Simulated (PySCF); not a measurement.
Gas-phase reaction: SiHCl2 + HO2 → SiH2Cl2 + O2

Computed with PySCF and rigid-rotor harmonic-oscillator thermochemistry at 1 bar. † marks an energy on the PBE0/def2-TZVP geometry and frequencies; other levels use their own. 6-31G* has spherical d functions here. Open shells (unrestricted): SiHCl2 (multiplicity 2), HO2 (multiplicity 2), O2 (multiplicity 3); the rest are closed-shell singlets. B3LYP is the form with VWN-RPA correlation. SiHCl2: computed as isolated molecules; such fragments, hydroxides, amides, oligomers or adducts are transient or little studied in the gas. The harmonic model lacks anharmonicity and excited electronic states, which grow with temperature; levels with a mode under 35 cm⁻¹ are left out.

```csv
level,"ΔE electronic, kJ","ΔH°(298 K), kJ","ΔS°(298 K), J/K","ΔG°(1800 K), kJ"
B3LYP/6-31G*,-182,-184,-34,-128
B3LYP/def2-TZVP†,-171,-175,-33,-120
BLYP/def2-TZVP†,-164,-168,-33,-113
M06-2X/def2-TZVP†,-173,-177,-33,-122
PBE/def2-SVP,-174,-177,-34,-121
PBE0/def2-QZVP†,-164,-168,-33,-112
PBE0/def2-SVP†,-178,-181,-33,-126
PBE0/def2-TZVP,-169,-173,-33,-118
LDA/def2-TZVP†,-161,-165,-33,-110
ωB97X-V/def2-TZVP†,-188,-192,-33,-137
```
ΔH° is lowest at ωB97X-V/def2-TZVP† and highest at LDA/def2-TZVP†. No reference value is set beside these.
